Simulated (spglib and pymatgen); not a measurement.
LiGd(SO$_{4}$)$_{2}$: a form to analyse

Given:

```yaml
crystal:
  lattice:
    - [7.65055, 0.00000, 0.00000]
    - [0.00000, 7.65055, 0.00000]
    - [0.00000, 0.00000, 5.97112]
  atoms:
    - { symbol: Li, position: [0.00000, 0.50000, 0.75000] }
    - { symbol: Li, position: [0.50000, 0.00000, 0.25000] }
    - { symbol: Gd, position: [0.00000, 0.50000, 0.25000] }
    - { symbol: Gd, position: [0.50000, 0.00000, 0.75000] }
    - { symbol: S, position: [0.22148, 0.27852, 0.75000] }
    - { symbol: S, position: [0.27852, 0.77852, 0.25000] }
    - { symbol: S, position: [0.77852, 0.72148, 0.75000] }
    - { symbol: S, position: [0.72148, 0.22148, 0.25000] }
    - { symbol: O, position: [0.18282, 0.41247, 0.93041] }
    - { symbol: O, position: [0.41247, 0.81718, 0.06959] }
    - { symbol: O, position: [0.81718, 0.58753, 0.93041] }
    - { symbol: O, position: [0.58753, 0.18282, 0.06959] }
    - { symbol: O, position: [0.31718, 0.91247, 0.43041] }
    - { symbol: O, position: [0.08753, 0.31718, 0.56959] }
    - { symbol: O, position: [0.68282, 0.08753, 0.43041] }
    - { symbol: O, position: [0.91247, 0.68282, 0.56959] }
    - { symbol: O, position: [0.20614, 0.10012, 0.84380] }
    - { symbol: O, position: [0.10012, 0.79386, 0.15620] }
    - { symbol: O, position: [0.79386, 0.89988, 0.84380] }
    - { symbol: O, position: [0.89988, 0.20614, 0.15620] }
    - { symbol: O, position: [0.29386, 0.60012, 0.34380] }
    - { symbol: O, position: [0.39988, 0.29386, 0.65620] }
    - { symbol: O, position: [0.70614, 0.39988, 0.34380] }
    - { symbol: O, position: [0.60012, 0.70614, 0.65620] }
```

### Question
What is the symmetry of this crystal? Give space group, standard cell and sites.

### Answer
Tetragonal, point group -42m, Pearson symbol tP24; the primitive cell holds 24 atoms. Sites, in one of the equivalent choices of origin:

Space group P-4n2 (No. 118); a = 7.6505 Å, b = 7.6505 Å, c = 5.9711 Å, α = 90.00°, β = 90.00°, γ = 90.00°

```tsv
atom	site	symmetry	x	y	z
Li	2d	2.22	0.5000	0.0000	0.2500
Gd	2c	2.22	0.0000	0.5000	0.2500
S	4g	..2	0.7215	0.2215	0.2500
O	8i	1	0.5875	0.1828	0.0696
O	8i	1	0.1001	0.7939	0.1562
```

Structure: Materials Project mp-1211108, relaxed with DFT. Worked out with spglib and pymatgen to 0.01 Å.
